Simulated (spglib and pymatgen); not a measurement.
Space group P6₃mc (No. 186); a = b = 5.977 Å, c = 14.827 Å, α = β = 90.00°, γ = 120.00°

```csv
atom,site,symmetry,x,y,z
Ba,2b,3m.,0.6667,0.3333,0.4032
Ba,2b,3m.,0.6667,0.3333,0.0976
Ba,2a,3m.,0.0000,0.0000,0.2499
Gd,2a,3m.,0.0000,0.0000,0.0011
Ru,2b,3m.,0.3333,0.6667,0.3360
Ir,2b,3m.,0.3333,0.6667,0.1653
O,6c,.m.,0.0205,0.5103,0.2506
O,6c,.m.,0.1766,0.3533,0.4099
O,6c,.m.,0.1763,0.3526,0.0884
```

Question: List the spots of the zero-order Laue zone for the beam along [011].

Answer: one of each Friedel pair, out to 0.70 1/Å (kinematic intensities, thin crystal, no double diffraction; above 0.5 % of the strongest):

```
hkl     g (1/Å)  d (Å)  I (%)
------  -------  -----  -----
1 -1 1    0.205  4.887    2.6
0 1 -1    0.205  4.887    2.6
1 -2 2    0.361  2.772    0.7
2 -2 2    0.409  2.443    4.5
0 2 -2    0.409  2.443    4.5
3 -1 1    0.516  1.940    1.0
2 1 -1    0.516  1.940    1.0
3 -2 2    0.529  1.892    1.3
1 2 -2    0.529  1.892    1.3
2 -3 3    0.550  1.819    6.4
1 -3 3    0.550  1.819    6.4
300       0.580  1.725    100
3 -3 3    0.614  1.629    0.8
0 3 -3    0.614  1.629    0.8
4 -1 1    0.700  1.429    1.3
3 1 -1    0.700  1.429    1.3
```

Coordinates from mp-1228796 of the Materials Project (computed, not measured). By spglib and pymatgen, symprec 0.01 Å.
